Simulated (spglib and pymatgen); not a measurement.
# TiPd: a form to analyse

Here is the system:

```cif
data_Pd2Ti2
_chemical_formula_sum 'Ti2 Pd2'
_space_group_name_H-M_alt 'P 1'
_space_group_IT_number 1
_cell_length_a 4.57045
_cell_length_b 2.77509
_cell_length_c 4.87578
_cell_angle_alpha 90.000
_cell_angle_beta 90.000
_cell_angle_gamma 90.000
loop_
_space_group_symop_operation_xyz
  'x, y, z'
loop_
_atom_site_label
_atom_site_type_symbol
_atom_site_fract_x
_atom_site_fract_y
_atom_site_fract_z
_atom_site_occupancy
Ti1 Ti 0.25000 0.00000 0.70248 1
Ti2 Ti 0.75000 0.00000 0.29752 1
Pd1 Pd 0.25000 0.50000 0.18660 1
Pd2 Pd 0.75000 0.50000 0.81340 1
```

Q: Reduce this cell to its standard setting and name the space group.

A: Orthorhombic, point group mmm, Pearson symbol oP4; the primitive cell holds 4 atoms. Sites, in one of the equivalent choices of origin:

Space group Pmma (No. 51); a = 4.570 Å, b = 2.775 Å, c = 4.876 Å, α = β = γ = 90.00°

```
atom  site  symmetry       x       y       z
----  ----  --------  ------  ------  ------
Ti      2e       mm2  0.2500  0.0000  0.7025
Pd      2f       mm2  0.2500  0.5000  0.1866
```

The structure is the DFT-relaxed one (GGA, GGA+U or r2SCAN) of Materials Project entry mp-980094. Worked out with spglib and pymatgen to 0.01 Å.
